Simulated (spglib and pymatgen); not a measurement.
## Sm₂CdSb₄ in P-4m2

Space group P-4m2 (No. 115); a = b = 4.290 Å, c = 11.024 Å, α = β = γ = 90.00°

```csv
atom,site,symmetry,x,y,z
Sm,2g,2mm.,0.0000,0.5000,0.2313
Cd,1c,-4m2,0.5000,0.5000,0.5000
Sb,2g,2mm.,0.5000,0.0000,0.3283
Sb,1b,-4m2,0.5000,0.5000,0.0000
Sb,1a,-4m2,0.0000,0.0000,0.0000
```

**Question.** Generate every atomic position in the conventional cell.

**Answer.** 7 atoms, in fractional coordinates:

| atom | x | y | z |
|---|---|---|---|
| Sm | 0.0000 | 0.5000 | 0.2313 |
| Sm | 0.5000 | 0.0000 | 0.7687 |
| Cd | 0.5000 | 0.5000 | 0.5000 |
| Sb | 0.0000 | 0.5000 | 0.6717 |
| Sb | 0.5000 | 0.0000 | 0.3283 |
| Sb | 0.5000 | 0.5000 | 0.0000 |
| Sb | 0.0000 | 0.0000 | 0.0000 |

Structure: Materials Project mp-1219184, relaxed with DFT. Analysis: spglib and pymatgen, 0.01 Å.
